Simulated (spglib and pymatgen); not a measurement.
Film: Ce2PPt8, Amm2 (No. 38), a = 4.2744 Å, b = 17.4636 Å, c = 5.4246 Å, α = β = γ = 90.00°.

Substrate: ZnO, P6₃mc (No. 186), a = b = 3.2373 Å, c = 5.2221 Å, α = β = 90.00°, γ = 120.00°; face (001).

Problem. How well do low-index faces of Ce2PPt8 match ZnO (001)? Give a small common cell within about 3 % in length and 1 % in angle.

Solution. This is not unique; one that fits is lattice matching after Zur and McGill, cells up to 250 Å², about 3 % in length and 1 % in angle, strain as put on the film; geometry alone, chemistry at the interface ignored.

| film face | film meshes | substrate meshes | area (Å²) | side 1 (Å) | side 2 (Å) | angle (°) | strain 1 (%) | strain 2 (%) |
|---|---|---|---|---|---|---|---|---|
| (100) | none | – | – | – | – | – | – | – |
| (010) | 8 | 21 | 190.6 | 8.57 | 22.66 | 79.1 | +0.2 | +2.5 |
| (001) | none | – | – | – | – | – | – | – |
| (110) | none | – | – | – | – | – | – | – |

ZnO: Coordinates from mp-2133 of the Materials Project (computed, not measured).

Structure: Materials Project mp-1102498, relaxed with DFT. (spglib and pymatgen; tolerance 0.01 Å.)
